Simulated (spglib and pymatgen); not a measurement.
Space group P-3m1 (No. 164); a = b = 5.837 Å, c = 7.181 Å, α = β = 90.00°, γ = 120.00°

| atom | site | symmetry | x | y | z |
|---|---|---|---|---|---|
| Ba | 2d | 3m. | 0.6667 | 0.3333 | 0.3346 |
| Ba | 1a | -3m. | 0.0000 | 0.0000 | 0.0000 |
| Ca | 1b | -3m. | 0.0000 | 0.0000 | 0.5000 |
| Ir | 2d | 3m. | 0.3333 | 0.6667 | 0.1590 |
| O | 6i | .m. | 0.1786 | 0.3572 | 0.3143 |
| O | 3e | .2/m. | 0.0000 | 0.5000 | 0.0000 |

Task: How many optical modes are there at Γ, of which symmetry, and which show in IR and Raman spectra?

Result: Point group -3m, 15 atoms in the primitive cell, 45 modes. Γ = 4A1g + A2g + 5Eg + 2A1u + 8A2u + 10Eu. Acoustic: A2u + Eu. IR active: 7A2u + 9Eu. Raman active: 4A1g + 5Eg. Silent: A2g + 2A1u. (Labels as in phonopy's character tables, standard setting.)

Task: Can this crystal be polar, piezoelectric or chiral, and how many independent tensor components has it?

Result: 
| Quantity | Result |
|---|---|
| Point group | -3m |
| Centre of inversion | yes |
| Chiral (Sohncke) group | no |
| Spontaneous polarisation | forbidden |
| Dielectric tensor | 2 independent; non-zero ε11, ε22, ε33 |
| Piezoelectric tensor | all zero |
| Elastic tensor | 6 independent; non-zero C11, C12, C13, C14, C22, C23, C24, C33, C44, C55, C56, C66 |

(Cartesian frame: a along x, b in the xy plane; Voigt indices.)

Coordinates from mp-13369 of the Materials Project (computed, not measured). (spglib and pymatgen; tolerance 0.01 Å.)
